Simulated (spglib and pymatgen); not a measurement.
**Ga₂Se₃: one structure**

```
CELL_PARAMETERS angstrom
     -1.92873     5.83371     2.81173
      1.92873    -5.83371     2.81173
      1.92873     5.83371    -2.81173
ATOMIC_POSITIONS crystal
  Ga 0.66912 0.00902 0.66010
  Ga 0.34892 0.00902 0.33990
  Se 0.39764 0.23643 0.16121
  Se 0.07522 0.23643 0.83879
  Se 0.75911 0.25911 0.50000
```

**Question.** Compute the reciprocal basis b1, b2, b3 (a_i·b_j = 2π δ_ij).

**Answer.** rows in 1/Å:
```
0.0000  0.5385  1.1173
1.6288  0.0000  1.1173
1.6288  0.5385  0.0000
```

Zone volume 1.960 Å⁻³.

**Question.** How many irreducible k-points remain of a Γ-centred 7×7×7 mesh, with time reversal?

**Answer.** 64 of 343.

Coordinates from mp-1224809 of the Materials Project (computed, not measured). Analysis: spglib and pymatgen, 0.01 Å.
